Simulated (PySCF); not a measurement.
p-xylylene, SMILES C=c1ccc(=C)cc1 (C8H8), GFN2-xTB optimised geometry.

```
16

C     -1.47    -2.36     0.00
C     -0.76    -1.22     0.00
C      0.69    -1.22     0.00
C      1.40    -0.08     0.00
C      0.76     1.22     0.00
C      1.47     2.36     0.00
C     -0.69     1.22     0.00
C     -1.40     0.08     0.00
H     -0.99    -3.32     0.00
H     -2.55    -2.36     0.00
H      1.18    -2.18     0.00
H      2.48    -0.10     0.00
H      0.99     3.32     0.00
H      2.55     2.36     0.00
H     -1.18     2.18     0.00
H     -2.48     0.10     0.00
```

Density from PBE0/def2-TZVP in PySCF at that geometry.

Minimum of the electron density along straight lines between bonded atoms, close to the bond critical point (lines longer than 1.1 times the sum of covalent radii, or with two minima, are not listed):

```
bond    length / Å  ρ at the minimum / e bohr⁻³  ∇²ρ there / e bohr⁻⁵  position (fraction from the first atom)
------  ----------  ---------------------------  --------------------  ---------------------------------------
C1–C2        1.346                        0.344                 -1.05                                     0.50
C2–C3        1.447                        0.288                 -0.82                                     0.50
C3–C4        1.340                        0.349                 -1.07                                     0.50
C4–C5        1.447                        0.288                 -0.82                                     0.50
C5–C6        1.346                        0.344                 -1.05                                     0.51
C5–C7        1.447                        0.288                 -0.82                                     0.50
C2–C8        1.447                        0.288                 -0.82                                     0.50
C7–C8        1.340                        0.349                 -1.07                                     0.50
C1–H9        1.076                        0.288                 -1.03                                     0.65
C1–H10       1.076                        0.288                 -1.03                                     0.65
C3–H11       1.081                        0.287                 -1.03                                     0.65
C4–H12       1.081                        0.287                 -1.03                                     0.65
C6–H13       1.076                        0.288                 -1.03                                     0.65
C6–H14       1.076                        0.288                 -1.03                                     0.65
C7–H15       1.081                        0.287                 -1.03                                     0.65
C8–H16       1.081                        0.287                 -1.03                                     0.65
```
